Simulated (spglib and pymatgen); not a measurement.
**Li2MnVP2(O4F)2 in P-1**

Space group P-1 (No. 2); a = 5.2550 Å, b = 5.3146 Å, c = 7.4536 Å, α = 109.55°, β = 105.13°, γ = 97.81°

```
atom  site  symmetry       x       y       z
----  ----  --------  ------  ------  ------
Li      2i         1  0.0834  0.4278  0.8123
Mn      1h        -1  0.5000  0.5000  0.5000
V       1a        -1  0.0000  0.0000  0.0000
P       2i         1  0.4472  0.1230  0.7613
O       2i         1  0.2845  0.1634  0.9110
O       2i         1  0.6358  0.1774  0.3906
O       2i         1  0.3558  0.3225  0.6573
O       2i         1  0.2413  0.7798  0.1198
F       2i         1  0.1191  0.3295  0.2548
```

Expand the sites to the full conventional cell.

16 atoms, in fractional coordinates:

```tsv
atom	x	y	z
Li	0.0833	0.4278	0.8123
Li	0.9167	0.5722	0.1877
Mn	0.5000	0.5000	0.5000
V	0.0000	0.0000	0.0000
P	0.4472	0.1230	0.7613
P	0.5528	0.8770	0.2387
O	0.2845	0.1634	0.9110
O	0.7155	0.8366	0.0890
O	0.3642	0.8226	0.6094
O	0.6358	0.1774	0.3906
O	0.3558	0.3225	0.6573
O	0.6442	0.6775	0.3427
O	0.2413	0.7798	0.1198
O	0.7587	0.2202	0.8802
F	0.1191	0.3295	0.2548
F	0.8809	0.6705	0.7452
```

The structure is the DFT-relaxed one (GGA, GGA+U or r2SCAN) of Materials Project entry mp-1177877. Analysis: spglib and pymatgen, 0.01 Å.
